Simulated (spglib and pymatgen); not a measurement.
The cell below is in an arbitrary setting: basis, origin, orientation and order of atoms are not standard.

```yaml
crystal:
  lattice:
    - [-4.27351, 5.54170, 0.00000]
    - [4.27351, -5.54170, 4.63837]
    - [0.00000, 5.54170, 0.00000]
  atoms:
    - { symbol: Cu, position: [0.76876, 0.86894, 0.39496] }
    - { symbol: Cu, position: [0.76876, 0.86894, 0.86492] }
    - { symbol: Cu, position: [0.26722, 0.36740, 0.62994] }
    - { symbol: Cu, position: [0.12846, 0.72864, 0.62994] }
    - { symbol: Cu, position: [0.59159, 0.19177, 0.36459] }
    - { symbol: Cu, position: [0.59159, 0.19177, 0.89529] }
    - { symbol: Ge, position: [0.09810, 0.69828, 0.12994] }
    - { symbol: Sn, position: [0.26214, 0.36232, 0.12994] }
```

Task: Reduce this cell to its standard setting and name the space group.

Result: Orthorhombic, point group mm2, Pearson symbol oP8; the primitive cell holds 8 atoms. Sites, in one of the equivalent choices of origin:

Space group Pmm2 (No. 25); a = 4.274 Å, b = 5.542 Å, c = 4.638 Å, α = β = γ = 90.00°

| atom | site | symmetry | x | y | z |
|---|---|---|---|---|---|
| Cu | 2h | m.. | 0.5000 | 0.2653 | 0.1570 |
| Cu | 2g | m.. | 0.0000 | 0.2650 | 0.8342 |
| Cu | 1b | mm2 | 0.0000 | 0.5000 | 0.3326 |
| Cu | 1c | mm2 | 0.5000 | 0.0000 | 0.6939 |
| Sn | 1a | mm2 | 0.0000 | 0.0000 | 0.3276 |
| Ge | 1d | mm2 | 0.5000 | 0.5000 | 0.6635 |

The structure is the DFT-relaxed one (GGA, GGA+U or r2SCAN) of Materials Project entry mp-1225733. (spglib and pymatgen; tolerance 0.01 Å.)
